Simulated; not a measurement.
# Direct or indirect: KTaO3 (Pm-3m)

```
Ta K O
1.0
     3.98830    0.00000    0.00000
     0.00000    3.98830    0.00000
     0.00000    0.00000    3.98830
Ta K O
1 1 3
Cartesian
  0.0000 0.0000 0.0000
  1.9942 1.9942 1.9942
  0.0000 0.0000 1.9942
  0.0000 1.9942 0.0000
  1.9942 0.0000 0.0000
```

Method: PBE, independent particles, without spin-orbit coupling, line width 0.1 eV (Gaussian). The band structure gives a fundamental gap of 2.22 eV. The spectrum of vertical transitions near the edge:

| E (eV) | Im ε, E ∥ xyz |
| --- | --- |
| 1.74 | 0.00 |
| 1.86 | 0.00 |
| 1.98 | 0.00 |
| 2.10 | 0.00 |
| 2.22 | 0.00 |
| 2.34 | 0.00 |
| 2.46 | 0.00 |
| 2.58 | 0.00 |
| 2.70 | 0.01 |
| 2.82 | 0.19 |
| 2.94 | 0.78 |
| 3.06 | 1.68 |
| 3.18 | 2.93 |
| 3.30 | 4.06 |
| 3.42 | 4.53 |
| 3.54 | 4.70 |
| 3.66 | 4.77 |
| 3.78 | 4.82 |
| 3.90 | 4.85 |
| 4.02 | 4.86 |

Q: Is the gap direct or indirect, and about where do vertical transitions set in?

A: Indirect, by the band path, whose least direct gap is 2.83 eV. The curves fit this: they stay near zero above 2.22 eV and rise only from about 2.8 eV, though a forbidden direct transition would look alike. Lines are broadened by 0.1 eV, which spreads the edge, and phonons, which would give weak absorption from the fundamental gap up, are left out.

Wall times of the underlying runs (PBE, KTaO3, 5 atoms, k-mesh 6×6×6, cutoff 420 eV), all on 4 threads of Intel Xeon Platinum 8488C (Sapphire Rapids), shared host:

| run | dense mesh | wall time |
| --- | --- | --- |
| SCF and bands | – | 1.1 s |
| SCF and optical response | 6×6×6 | 8.2 s |

[Logs are printed without paths, hosts, clocks, repeated set-up lines and the standing remarks that a program may print on its own settings, such as how far it seeks lower states.]
